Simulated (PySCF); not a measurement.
Gas-phase reaction: BF(OH)₂ + BF₃ ⇌ BH + 2 FO + BHF₂

Energies from PySCF (xtb for GFN2), thermal terms from the rigid-rotor harmonic-oscillator model, ideal gas at 1 bar. † marks an energy on the PBE0/def2-TZVP geometry and frequencies; other levels use their own. 6-31G* has spherical d functions here. Open shells (unrestricted): FO (multiplicity 2); the rest are closed-shell singlets. GFN2 has no spin-polarisation term. Spin-orbit splitting is ignored; it lowers the true energy and changes the entropy of FO. B3LYP is the form with VWN-RPA correlation. BF(OH)₂: computed as isolated molecules; such fragments, hydroxides, amides, oligomers or adducts are transient or little studied in the gas.

```
level               ΔH°(298 K), kJ
------------------  --------------
B3LYP/6-31G*                   [?]
BLYP/def2-TZVP†                [?]
GFN2-xTB                      2111
HF/6-31G*                     1944
M06-2X/def2-TZVP†             2152
PBE/def2-SVP                  2072
PBE0/def2-SVP†                2124
PBE0/def2-TZVP                 [?]
r2SCAN/def2-TZVP†             2095
ωB97M-V/def2-TZVP†             [?]
```

Problem. Some entries are withheld; supply them.

Solution. 
- B3LYP/6-31G*, ΔH°(298 K), kJ: 2017
- BLYP/def2-TZVP†, ΔH°(298 K), kJ: 1982
- PBE0/def2-TZVP, ΔH°(298 K), kJ: 2085
- ωB97M-V/def2-TZVP†, ΔH°(298 K), kJ: 2090
